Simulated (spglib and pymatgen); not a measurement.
# Rb₂Cr(BrCl)₂ in Cmce

Space group Cmce (No. 64); a = 17.101 Å, b = 7.259 Å, c = 7.247 Å, α = β = γ = 90.00°

```json
[
 {"atom": "Rb", "site": "8d", "symmetry": "2..", "x": "0.3648", "y": "0.0000", "z": "0.0000"},
 {"atom": "Cr", "site": "4a", "symmetry": "2/m..", "x": "0.0000", "y": "0.0000", "z": "0.0000"},
 {"atom": "Br", "site": "8d", "symmetry": "2..", "x": "0.1531", "y": "0.0000", "z": "0.0000"},
 {"atom": "Cl", "site": "8f", "symmetry": "m..", "x": "0.0000", "y": "0.2395", "z": "0.2403"}
]
```

### Question
Do the factor-group analysis of the Γ-point phonons.

### Answer
Point group mmm, 14 atoms in the primitive cell, 42 modes. Γ = 4Ag + 5B1g + 5B2g + 4B3g + 4Au + 8B1u + 8B2u + 4B3u. Acoustic: B1u + B2u + B3u. IR active: 7B1u + 7B2u + 3B3u. Raman active: 4Ag + 5B1g + 5B2g + 4B3g. Silent: 4Au. (Labels as in phonopy's character tables, standard setting.)

Coordinates from mp-1219755 of the Materials Project (computed, not measured). (spglib and pymatgen; tolerance 0.01 Å.)
